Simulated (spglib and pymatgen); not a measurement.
W(S4Cl3)2: a form to analyse

Space group P-1 (No. 2); a = 8.079 Å, b = 8.080 Å, c = 12.985 Å, α = 100.51°, β = 96.97°, γ = 90.15°

```csv
atom,site,symmetry,x,y,z
W,2i,1,0.7759,0.2877,0.1081
S,2i,1,0.2442,0.5594,0.3402
S,2i,1,0.0915,0.7275,0.4179
S,2i,1,0.0298,0.9113,0.3310
S,2i,1,0.1851,0.1169,0.3868
S,2i,1,0.3757,0.1092,0.2950
S,2i,1,0.5800,0.0100,0.3683
S,2i,1,0.4111,0.2403,0.6957
S,2i,1,0.5127,0.3777,0.5999
Cl,2i,1,0.2562,0.7560,0.0724
Cl,2i,1,0.8101,0.3353,0.2894
Cl,2i,1,0.1365,0.4399,0.8869
Cl,2i,1,0.5047,0.3726,0.1084
Cl,2i,1,0.6881,0.0154,0.1035
Cl,2i,1,0.0465,0.2003,0.1082
```

Question: Which lines does a powder of this crystal give with Ag Kα radiation (λ = 0.560885 Å)?

Answer: Simulated powder pattern, Ag Kα, λ = 0.560885 Å (kinematic, ideal powder, no thermal factors, no anomalous dispersion; the 30 strongest lines at most, above 1 %, up to 2θ = 30°):

```tsv
2θ (°)	I/Imax (%)	hkl
2.54	94	(001)
5.00	35	(101)
5.16	47	(011)
5.63	66	(1 -1 0)
5.77	55	(110)
5.78	55	(1 1 -1)
5.88	63	(0 -1 2)
6.07	100	(-1 0 2)+(1 -1 1)
6.27	27	(-1 1 1)
6.82	18	(1 1 -2)
6.85	75	(102)
7.05	64	(012)
7.94	22	(0 -1 3)
8.10	17	(020)
8.11	17	(-2 0 1)
8.73	20	(0 -2 2)
8.95	21	(-2 0 2)+(1 -2 0)
9.13	29	(120)
9.18	22	(-2 1 1)
9.32	17	(2 -1 1)
10.16	64	(004)
12.62	91	(1 3 -1)+(3 -1 0)
12.71	29	(005)+(1 -3 0)
12.72	26	(-3 1 1)
15.97	21	(-4 0 1)+(0 -4 1)
17.40	23	(-3 1 5)+(3 3 -3)
17.80	18	(1 3 -6)
17.85	24	(2 -4 1)+(4 -2 0)
17.95	17	(4 2 -2)+(2 -4 0)
18.08	23	(134)+(4 1 -4)
```

Structure: Materials Project mp-28575, relaxed with DFT. (spglib and pymatgen; tolerance 0.01 Å.)
